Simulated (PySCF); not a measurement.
Gas-phase reaction: GeH₃Cl + 2 Cl → GeHCl + 2 HCl

Energies from PySCF (xtb for GFN2), thermal terms from the rigid-rotor harmonic-oscillator model, ideal gas at 1 bar. † marks an energy on the PBE0/def2-TZVP geometry and frequencies; other levels use their own. MP2 and CCSD(T) freeze the core. 6-31G* has spherical d functions here. Open shells (unrestricted): Cl (multiplicity 2); the rest are closed-shell singlets. GFN2 has no spin-polarisation term. Spin-orbit splitting is ignored; it lowers the true energy and changes the entropy of Cl. B3LYP is the form with VWN-RPA correlation. Ge: all electrons, no relativistic terms. GeHCl: computed as isolated molecules; such fragments, hydroxides, amides, oligomers or adducts are transient or little studied in the gas. MP2 isn't extrapolated to the basis-set limit. CCSD(T) isn't extrapolated to the basis-set limit.

| level | ΔH°(298 K), kJ |
|---|---|
| B3LYP/6-31G* | -280 |
| CCSD(T)/def2-SVP† | ? |
| GFN2-xTB | -375 |
| HF/def2-TZVP† | -157 |
| MP2/def2-TZVPP† | ? |
| PBE0/def2-QZVP† | ? |
| PBE0/def2-SVP† | -291 |
| PBE0/def2-TZVP | -306 |
| r2SCAN/def2-TZVP† | -302 |
| LDA/def2-TZVP† | ? |
| ωB97M-V/def2-TZVP† | -319 |

Problem. What belongs in the gaps?

Solution. 
- CCSD(T)/def2-SVP†, ΔH°(298 K), kJ: -257
- MP2/def2-TZVPP†, ΔH°(298 K), kJ: -304
- PBE0/def2-QZVP†, ΔH°(298 K), kJ: -312
- LDA/def2-TZVP†, ΔH°(298 K), kJ: -379
